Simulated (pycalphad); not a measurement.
## Effect of Ti content in Ta-Ti

Computed with pycalphad from the COST 507 light-alloy database (1999), at 1 atm. The database dates from 1999; later assessments differ in places, in temperatures and in the compounds included. Phase fractions are per mole of atoms. Diffusion is slow at the low end, where real alloys seldom reach equilibrium.

```tsv
alloy	liquidus (K)	first solid	solidus (K)	phases at 725 K
Ta-13.18Ti (at.%)	3081	bcc	2890	bcc 1.00
Ta-26.35Ti (at.%)	2870	bcc	2633	bcc 0.94, hcp 0.06
Ta-39.52Ti (at.%)	2671	bcc	2448	bcc 0.76, hcp 0.24
Ta-52.7Ti (at.%)	2491	bcc	2308	bcc 0.59, hcp 0.41
```
